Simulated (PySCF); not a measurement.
Gas-phase reaction: 4 GaH(CH₃)₂ + C₄H₈ (cyclic) ⇌ 4 Ga(CH₃)₃

Method: PySCF energies plus ideal-gas RRHO corrections (1 bar). † marks an energy on the PBE0/def2-TZVP geometry and frequencies; other levels use their own. 6-31G* has spherical d functions here. All species are closed-shell singlets. B3LYP is the form with VWN-RPA correlation. Ga: all electrons, no relativistic terms. GaH(CH₃)₂: computed as isolated molecules; such fragments, hydroxides, amides, oligomers or adducts are transient or little studied in the gas.

```json
[
 {"level": "B3LYP/6-31G*", "ΔH°(298 K), kJ": "-202"},
 {"level": "B3LYP/def2-TZVP†", "ΔH°(298 K), kJ": "-221"},
 {"level": "M06-2X/def2-TZVP†", "ΔH°(298 K), kJ": "___"},
 {"level": "PBE0/def2-QZVP†", "ΔH°(298 K), kJ": "___"},
 {"level": "PBE0/def2-SVP†", "ΔH°(298 K), kJ": "-200"},
 {"level": "r2SCAN/def2-TZVP†", "ΔH°(298 K), kJ": "___"},
 {"level": "ωB97X-V/def2-TZVP†", "ΔH°(298 K), kJ": "-219"}
]
```

Question: Fill in the missing entries.

Answer: 
- M06-2X/def2-TZVP†, ΔH°(298 K), kJ: -252
- PBE0/def2-QZVP†, ΔH°(298 K), kJ: -223
- r2SCAN/def2-TZVP†, ΔH°(298 K), kJ: -238
